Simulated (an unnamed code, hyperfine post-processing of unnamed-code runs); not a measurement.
# From spin density to shift: 7Li in LiMnF3

A spin-polarised calculation (DFT, PBEsol+U, plane-wave PAW, default files (PAW set soft_2), collinear spin, scalar-relativistic; the unnamed code) with all Mn moments parallel (S = 2.5 each) puts a spin density ρ↑ − ρ↓ of 0.005658 e/Å³, counted along the moments, at one Li nucleus (8 Mn through links of 93° (4) and 110° (8)). Take g = 2, spin-only moments and Θ = 0 K (a pure Curie law); γ/2π of 7Li is 16.5483 MHz/T.

**Task.** Find the contact field, the hyperfine constant and the contact shift at 330 K and 400 K, supposing that the crystal is a paramagnet with these local moments at both.

1. A spin density ρ_s carries a moment density μB ρ_s, and the contact field is B_c = (2μ₀/3) μB ρ_s. For 1 e/Å³ that is 7.769 T, so B_c = 0.04396 T.

2. With H = A S·I summed over the ions, A = γB_c/(2πS) = 16.5483 × 0.04396 / 2.5 = 0.291 MHz.

3. In a field B0 the paramagnet reaches only a fraction of saturation, M/M_sat = g μB (S + 1) B0 / [3 k_B (T − Θ)]. At 330 K this is 4.7495e-03 per tesla, or 4.46 % at 9.4 T.

4. The shift is that fraction of B_c over B0, so B0 drops out: δ = 0.04396 × 4.7495e-03 × 10⁶ = 209 ppm at 330 K.

5. At 400 K it scales by (330 − Θ)/(400 − Θ) = 0.825, to 172 ppm.

6. The sign says that the spin at the nucleus is parallel to the Mn moments, as where half-filled orbitals delocalise onto the site. Over this level and the 2 others of the session's ladder with the same moment and an open gap (any hybrids aside), the field runs from 0.0406 to 0.0624 T. Orbital and pseudocontact parts are not included.

Wall times in the study that this comes from, which may hold more runs than are used here (unnamed code, LiMnF3, 10 atoms, k-mesh 7×4×4), all on 4 threads of Arm Neoverse V1, shared host:

| run | level | cutoff | runs | wall time |
| --- | --- | --- | --- | --- |
| relaxation of atoms and fields at the nuclei | PBEsol+U, spin-polarised | 420 eV | 1 | 32 s |
| SCF and fields at the nuclei | PBEsol+U, spin-polarised | 420 eV | 2 | 21 to 26 s each |
| SCF and fields at the nuclei | PBEsol, spin-polarised | 420 eV | 1 | 18 s |
| SCF and fields at the nuclei | r2SCAN, spin-polarised | 500 eV | 1 | 43 s |
| SCF and fields at the nuclei (altered settings) | PBEsol+U, spin-polarised | 420 eV | 1 | 19 s |

[Hosts, paths, dates, database ids (printed as entryN), source tags and the programs' standing remarks are cut or masked in the printed files.]
